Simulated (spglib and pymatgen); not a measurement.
Space group I4/mmm (No. 139); a = 4.0978 Å, b = 4.0978 Å, c = 6.8133 Å, α = 90.00°, β = 90.00°, γ = 90.00°

```json
[
 {"atom": "Sr", "site": "2a", "symmetry": "4/mmm", "x": "0.0000", "y": "0.0000", "z": "0.0000"},
 {"atom": "C", "site": "4e", "symmetry": "4mm", "x": "0.0000", "y": "0.0000", "z": "0.4079"}
]
```

Problem. Decompose the zone-centre vibrations into irreducible representations and say which are IR or Raman active.

Solution. Point group 4/mmm, 3 atoms in the primitive cell, 9 modes. Γ = A1g + Eg + 2A2u + 2Eu. Acoustic: A2u + Eu. IR active: A2u + Eu. Raman active: A1g + Eg. Silent: none. (Labels as in phonopy's character tables, standard setting.)

Structure: Materials Project mp-2630, relaxed with DFT. (spglib and pymatgen; tolerance 0.01 Å.)
